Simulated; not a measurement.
Step by step: reaction energy

We look at the reaction energy. Reaction: 4 TiO2 (rutile) → Ti4O7 (P-1) + 1/2 O2 (gas). The sign is products less reactants.

Ti4O7 (P-1), 22 atoms in the cell; metallic (partly filled levels) with PBE; spin state with PBE: parallel moments, net moment 1.7 μB a cell. Conventional cell: a = 5.6269 Å, b = 6.9440 Å, c = 7.1707 Å, α = 64.19°, β = 71.07°, γ = 75.10°.

TiO2 (rutile, P4₂/mnm), 6 atoms in the cell; spin state with PBE: run without spin. Conventional cell: a = 4.643 Å, b = 4.643 Å, c = 2.964 Å, α = 90.00°, β = 90.00°, γ = 90.00°.

The program with PAW potentials; structures come from PBE relaxations, nuclei static, no net charge. The program runs with its default PAW set. Other levels take these structures, unless marked own geometry. Larger cells are relaxed from a start prepared with the learned potential CHGNet, on a coarser mesh till forces fall under 0.03 eV/Å, which some starts already meet. A dispersion term (D3(BJ), or D4 for r2SCAN) was computed beside these levels and is taken off wherever the name lacks it. The PAW files were made for PBE and serve at the other functionals too. Space groups of crystals are read within 0.01 Å. Spin states are those reached from the starting moments, not proven ground states. Where moments are parallel, another order may lie lower. The state moves with the level: Ti4O7 (P-1) has a net moment of 3.9 μB with r2SCAN (own geometry) and 1.7 μB with PBE.

Total energies of the cells in eV, at zero smearing width. They compare only within one column; the weights balance every element.

```
cell           atoms  weight           PBE  r2SCAN (own geometry)
-------------  -----  ------  ------------  ---------------------
Ti4O7 (P-1)       22      +1  -27972.30626           -28030.63497
TiO2 (rutile)      6      −4   -7277.30514            -7292.57798
O2 (gas)           2      +1   -1129.93688            -1131.96621
```

PBE: (-27972.30626) − 4 × (-7277.30514) + (-1129.93688) = 6.977 eV; dividing by 2 gives 3.49 eV.

r2SCAN (own geometry): (-28030.63497) − 4 × (-7292.57798) + (-1131.96621) = 7.711 eV; dividing by 2 gives 3.86 eV.

What follows from the PBE value: Per mole of the reaction as written, 3.489 eV × 96.485 = 336.6 kJ.
